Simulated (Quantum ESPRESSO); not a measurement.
## Quadrupole interaction in Rb2LiYF6

```
LiRb2YF6
1.0
    0.00000     4.35662     4.35662
    4.35662     0.00000     4.35662
    4.35662     4.35662     0.00000
Rb Li Y F
2 1 1 6
Direct
  0.75000   0.75000   0.75000
  0.25000   0.25000   0.25000
  0.50000   0.50000   0.50000
  0.00000   0.00000   0.00000
  0.74819   0.25181   0.25181
  0.25181   0.74819   0.74819
  0.25181   0.74819   0.25181
  0.74819   0.25181   0.74819
  0.25181   0.25181   0.74819
  0.74819   0.74819   0.25181
```
The geometry is a computed Materials Project entry, not a measured one. It is Rb2LiYF6 in Fm-3m; whether this form has been observed was not checked. Stability against distortions was not tested. Forces on the atoms reach 0.14 eV/Å at this level. The run has no spin polarisation.

Computed: field gradients by a PBE PAW density (pw.x of a modified build of Quantum ESPRESSO, JTH datasets) with the all-electron reconstruction of Petrilli and co-workers, 22.5 Ha, k-mesh 5×5×5 through Γ.

```csv
site,site symmetry,Vzz (10²¹ V/m²),η_Q,∣C_Q∣ (MHz)
"Rb (atoms 1, 2)",-43m,0,–,0 (⁸⁵Rb)
Li (atom 3),m-3m,0,–,0 (⁷Li)
Y (atom 4),m-3m,0,–,–
"F (atoms 5, 6, 7, 8, 9, 10)",4mm,1.83,0.00,–
```

Quadrupole moments taken as inputs (sizes, barn, from the tables of PySCF and pymatgen): ⁸⁵Rb 0.276, ⁷Li 0.0401.

Principal values are ordered |Vxx| ≤ |Vyy| ≤ |Vzz|, η = (Vxx − Vyy)/Vzz, and C_Q = eQVzz/h is given by its size. Cores are frozen. Against all-electron runs on small test molecules, this scheme's |Vzz| missed by −6 to +4 % (−29 % in KF) on F. The structure is static (0 K, no zero-point motion).
